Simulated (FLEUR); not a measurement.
Worked example: self-consistent single point of AlB₂ (P6/mmm, 3 atoms in the cell) in FLEUR.

Method of the run: LDA (Perdew-Zunger), all-electron FLAPW (FLEUR), scalar-relativistic valence in FLEUR.

```xyz
3
Lattice="2.9893 0.0000 0.0000 -1.4947 2.5888 0.0000 0.0000 0.0000 3.2603" Properties=species:S:1:pos:R:3 pbc="T T T"
Al     0.0000     0.0000     0.0000
B      1.4947     0.8629     1.6301
B      0.0000     1.7259     1.6301
```

Reference input (self-consistent single point, DFT, PBE, all-electron FLAPW (FLEUR), scalar-relativistic valence): Kmax = 4 1/bohr; GmaxXC = 12 1/bohr; xcFunctional = pbe; jspins = 1; l_soc = F; mode = hist; fermiSmearingEnergy = 0.00183747 Htr; mesh (inpgen div1-3) = 17 17 13; inpgen gamma flag = false; Gmax = 12 1/bohr; numbands = 0; maxIterBroyd = 40. This run's input differs from it in these lines:

```diff
@@ -15,2 +15,3 @@
 &comp jspins=1 /
+&exco xctyp='pz' /
 &kpt div1=17 div2=17 div3=13 /
@@ -27,3 +28,3 @@
       <coreElectrons ctail="T" frcor="F" kcrel="0" coretail_lmax="0"/>
-      <xcFunctional name="pbe" relativisticCorrections="F"/>
+      <xcFunctional name="pz" relativisticCorrections="F"/>
       <magnetism jspins="1"/>
```

Output (repeated stretches shortened):

```
 Iteration:     1   Distance:      18.31268500 me/bohr^3
 Iteration:     2   Distance:      16.75046294 me/bohr^3
 Iteration:     3   Distance:       5.94726254 me/bohr^3
 Iteration:     4   Distance:       4.54024750 me/bohr^3
 Iteration:     5   Distance:       0.81671016 me/bohr^3
   [... 5 lines left out ...]
 Iteration:    11   Distance:       0.00014329 me/bohr^3
 Iteration:    12   Distance:       0.00002709 me/bohr^3
 Iteration:    13   Distance:       0.00001383 me/bohr^3
 Iteration:    14   Distance:       0.00000106 me/bohr^3
 Run finished successfully
 Stop message:
   Structural relaxation: Done

[file out, last iteration]
             iter=     15
[...]
          total density-effective poten   -4.4120000509E+02
          total charge density-energy d   -2.5465217841E+01
 Updated energy parameters for spin:           1
[...]
 fermi energy and band-weighting factors:

[...]
FERMIE:
          first approx. to ef    (T=0)  :   0.420344 htr   (energy of the highest occ. eigenvalue)
          number of occ. states  (T=0)  :       1031
          first approx. to seigv (T=0)  :   1.489468 htr
          sum of weights of occ. states :   4.501730
          sum of semicore charge        :   0.000000 e
FERHIS:  Fermi-Energy by histogram:
          bandgap                     :   0.000330 htr
   [... lines left out ...]
          charge neutrality (T=0)     :   0.003460    (zero if the highest occ. eigenvalue is "entirely" occupied)
     EF_NEWTON:  Adjust Fermi-Energy by Newton-Method.
 Direct bandgap for spin            1 :    2.6713191498922928E-002  Htr
 ---->    free energy=                      -291.1741596399 htr
   [... lines left out ...]
      extrapolation for T->0
 ---->    total electron energy=            -291.1740968948 htr
 ***** TOTAL FORCES ON ATOMS *****
 TOTAL FORCE FOR ATOM TYPE=  1  X=  0.000   Y=  0.000   Z=  0.000
                       FX_TOT= 0.000000 FY_TOT= 0.000000 FZ_TOT= 0.000000
 TOTAL FORCE FOR ATOM TYPE=  2  X= -2.824   Y=  1.631   Z=  3.080
                       FX_TOT= 0.000000 FY_TOT= 0.000000 FZ_TOT= 0.000000
 Structural relaxation: Done
```

The run converged in 14 iterations. FLEUR gives forces in its relaxation mode, with a further iteration, so its stop message speaks of a relaxation. 

The starting cell comes from a database of computed structures (which also holds hypothetical and non-ambient phases and stackings), without a prior relaxation at this level. Its lattice was rescaled by a random factor within 2.5 % of one. Values depend on the basis (sphere radii, cutoffs, local orbitals), which need not be converged. The log's line on a gap gives a spacing of levels on this mesh, which the program prints for metals too.

Cost on one core of a shared machine: roughly 80 s.
